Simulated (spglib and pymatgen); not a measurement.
## Y(CoB)4: one structure

The cell below is in an arbitrary setting: basis, origin, orientation and order of atoms are not standard.

```yaml
crystal:
  lattice:
    - [4.99895, 0.00000, -6.97968]
    - [0.00000, 4.99895, 0.00000]
    - [0.00000, 4.99895, 6.97968]
  atoms:
    - { symbol: B, position: [0.23253, 0.28999, 0.56292] }
    - { symbol: B, position: [0.73253, 0.45501, 0.24754] }
    - { symbol: B, position: [0.05771, 0.13963, 0.88810] }
    - { symbol: B, position: [0.23253, 0.63963, 0.56292] }
    - { symbol: B, position: [0.40735, 0.78999, 0.23774] }
    - { symbol: B, position: [0.73253, 0.10537, 0.24754] }
    - { symbol: B, position: [0.90735, 0.60537, 0.92236] }
    - { symbol: B, position: [0.55771, 0.95501, 0.57272] }
    - { symbol: Co, position: [0.97841, 0.51430, 0.51343] }
    - { symbol: Co, position: [0.48665, 0.00606, 0.02167] }
    - { symbol: Co, position: [0.47841, 0.73894, 0.78879] }
    - { symbol: Co, position: [0.73253, 0.73070, 0.54291] }
    - { symbol: Co, position: [0.23253, 0.01430, 0.26755] }
    - { symbol: Co, position: [0.98665, 0.23070, 0.29703] }
    - { symbol: Co, position: [0.23253, 0.50606, 0.26755] }
    - { symbol: Co, position: [0.73253, 0.23894, 0.54291] }
    - { symbol: Y, position: [0.73253, 0.12250, 0.90523] }
    - { symbol: Y, position: [0.23253, 0.62250, 0.90523] }
```

Reduce this cell to its standard setting and name the space group.

Tetragonal, point group 4/mmm, Pearson symbol tP18; the primitive cell holds 18 atoms. Sites, in one of the equivalent choices of origin:

Space group P4₂/nmc, origin choice 1 (No. 137); a = 4.999 Å, b = 4.999 Å, c = 6.980 Å, α = 90.00°, β = 90.00°, γ = 90.00°

```json
[
 {"atom": "Y", "site": "2a", "symmetry": "-4m2", "x": "0.0000", "y": "0.0000", "z": "0.0000"},
 {"atom": "Co", "site": "8g", "symmetry": ".m.", "x": "0.0000", "y": "0.2459", "z": "0.3623"},
 {"atom": "B", "site": "8g", "symmetry": ".m.", "x": "0.3252", "y": "0.0000", "z": "0.3423"}
]
```

Coordinates from mp-1105964 of the Materials Project (computed, not measured). Analysis: spglib and pymatgen, 0.01 Å.
